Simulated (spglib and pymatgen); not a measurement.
**La3TaO7 structure problem**

```cif
data_La12O28Ta4
_chemical_formula_sum 'La12 Ta4 O28'
_space_group_name_H-M_alt 'Cmcm'
_space_group_IT_number 63
_space_group_name_Hall '-C 2c 2'
_cell_length_a 11.18353
_cell_length_b 7.57835
_cell_length_c 7.77825
_cell_angle_alpha 90.000
_cell_angle_beta 90.000
_cell_angle_gamma 90.000
loop_
_space_group_symop_operation_xyz
  'x, y, z'
  '-x, -y, -z'
  '-x, -y, z+1/2'
  'x, y, -z+1/2'
  'x, -y, -z'
  '-x, y, z'
  '-x, y, -z+1/2'
  'x, -y, z+1/2'
  'x+1/2, y+1/2, z'
  '-x+1/2, -y+1/2, -z'
  '-x+1/2, -y+1/2, z+1/2'
  'x+1/2, y+1/2, -z+1/2'
  'x+1/2, -y+1/2, -z'
  '-x+1/2, y+1/2, z'
  '-x+1/2, y+1/2, -z+1/2'
  'x+1/2, -y+1/2, z+1/2'
loop_
_atom_site_label
_atom_site_type_symbol
_atom_site_symmetry_multiplicity
_atom_site_Wyckoff_symbol
_atom_site_fract_x
_atom_site_fract_y
_atom_site_fract_z
_atom_site_occupancy
La1 La 4 a 0.00000 0.00000 0.00000 1
La2 La 8 g 0.22739 0.29683 0.25000 1
Ta1 Ta 4 b 0.00000 0.50000 0.00000 1
O1 O 8 g 0.13012 0.02387 0.25000 1
O2 O 16 h 0.37555 0.18568 0.03255 1
O3 O 4 c 0.00000 0.43755 0.25000 1
```

Treat the ions as point charges La +3, Ta +5, O -2: what are the Madelung potentials and the lattice sum per formula unit?

Ewald energy -417.58 eV per La3TaO7 (-40290 kJ/mol). Potentials: La (4a) -29.89 V, La (8g) -29.48 V, Ta (4b) -50.95 V, O (8g) 19.87 V, O (16h) 22.56 V, O (4c) 26.95 V (zero of potential: the cell average). This is the point-charge term alone, without repulsion, polarisation or covalency.

The structure is the DFT-relaxed one (GGA, GGA+U or r2SCAN) of Materials Project entry mp-31415. Worked out with spglib and pymatgen to 0.01 Å.
